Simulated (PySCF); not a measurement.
Gas-phase reaction: C₃H₅ (allyl) + 3 SiH₃ ⇌ CH₃SiH₃ + 2 H₂CSiH₂

Energies from PySCF (xtb for GFN2), thermal terms from the rigid-rotor harmonic-oscillator model, ideal gas at 1 bar. † marks an energy on the PBE0/def2-TZVP geometry and frequencies; other levels use their own. Open shells (unrestricted): C₃H₅ (allyl) (multiplicity 2), SiH₃ (multiplicity 2); the rest are closed-shell singlets. GFN2 has no spin-polarisation term. B3LYP is the form with VWN-RPA correlation. H₂CSiH₂: computed as isolated molecules; such fragments, hydroxides, amides, oligomers or adducts are transient or little studied in the gas.

```json
[
 {"level": "B3LYP/def2-TZVP†", "ΔH°(298 K), kJ": "-352"},
 {"level": "GFN2-xTB", "ΔH°(298 K), kJ": "___"},
 {"level": "M06-2X/def2-TZVP†", "ΔH°(298 K), kJ": "-374"},
 {"level": "PBE0/def2-SVP†", "ΔH°(298 K), kJ": "-333"},
 {"level": "r2SCAN/def2-TZVP†", "ΔH°(298 K), kJ": "___"},
 {"level": "LDA/def2-TZVP†", "ΔH°(298 K), kJ": "-440"},
 {"level": "ωB97X-V/def2-TZVP†", "ΔH°(298 K), kJ": "___"}
]
```

### Question
Some entries are withheld; supply them.

### Answer

- GFN2-xTB, ΔH°(298 K), kJ: -376
- r2SCAN/def2-TZVP†, ΔH°(298 K), kJ: -334
- ωB97X-V/def2-TZVP†, ΔH°(298 K), kJ: -382
